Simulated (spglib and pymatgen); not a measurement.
Space group P-42₁c (No. 114); a = 5.155 Å, b = 5.155 Å, c = 5.628 Å, α = 90.00°, β = 90.00°, γ = 90.00°

| atom | site | symmetry | x | y | z |
|---|---|---|---|---|---|
| Pd | 8e | 1 | 0.3524 | 0.2319 | 0.1578 |
| S | 2a | -4.. | 0.0000 | 0.0000 | 0.0000 |

Task: Generate every atomic position in the conventional cell.

Result: 10 atoms, in fractional coordinates:

```json
[
 {"atom": "Pd", "x": "0.1476", "y": "0.7319", "z": "0.3422"},
 {"atom": "Pd", "x": "0.2319", "y": "0.6476", "z": "0.8422"},
 {"atom": "Pd", "x": "0.2681", "y": "0.1476", "z": "0.6578"},
 {"atom": "Pd", "x": "0.3524", "y": "0.2319", "z": "0.1578"},
 {"atom": "Pd", "x": "0.6476", "y": "0.7681", "z": "0.1578"},
 {"atom": "Pd", "x": "0.7319", "y": "0.8524", "z": "0.6578"},
 {"atom": "Pd", "x": "0.7681", "y": "0.3524", "z": "0.8422"},
 {"atom": "Pd", "x": "0.8524", "y": "0.2681", "z": "0.3422"},
 {"atom": "S", "x": "0.0000", "y": "0.0000", "z": "0.0000"},
 {"atom": "S", "x": "0.5000", "y": "0.5000", "z": "0.5000"}
]
```

Coordinates from mp-7819 of the Materials Project (computed, not measured). By spglib and pymatgen, symprec 0.01 Å.
